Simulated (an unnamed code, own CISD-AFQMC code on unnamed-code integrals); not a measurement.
H2B, SMILES `[BH2-]` (near-degenerate singlet) (charge -1, multiplicity 1). This singlet lies within 0.05 eV of the relaxed triplet at the level composite: frozen-core CCSD(T) with HF/aug-cc-pV5Z and the correlation energy extrapolated as X^-3 from aug-cc-pVQZ and aug-cc-pV5Z, plus full CI minus CCSD(T) in aug-cc-pVDZ // PBE0-D3(BJ)/def2-TZVPD (unnamed code).

Cartesian coordinates (Å):
SMILES: [BH2-]
```xyz
3

B     -0.0020     0.5234     0.0000
H     -0.9681    -0.2655     0.0000
H      0.9702    -0.2579     0.0000
```
Charge -1, spin multiplicity 1.

Frozen-core energies in aug-cc-pVTZ from the unnamed code at a geometry from PBE0-D3(BJ)/def2-TZVPD; the HF reference has <S^2> = 0.00 (restricted, and unstable towards unrestricted orbitals) and the T1 diagnostic is 0.012.

| level | energy (Ha) | difference from CCSDTQ (mHa) |
|---|---|---|
| HF | -25.72048 | 152.03 |
| MP2 | -25.84366 | 28.85 |
| CCSD | -25.86610 | 6.41 |
| CCSD(T) | -25.87136 | 1.15 |
| CCSDT | -25.87222 | 0.29 |
| CCSDT(Q) | -25.87248 | 0.03 |
| phaseless AFQMC, CISD trial (own CISD-AFQMC code on the unnamed code integrals; ±0.19 mHa) | -25.87211 | 0.40 |
| CCSDTQ | -25.87251 | 0.00 |
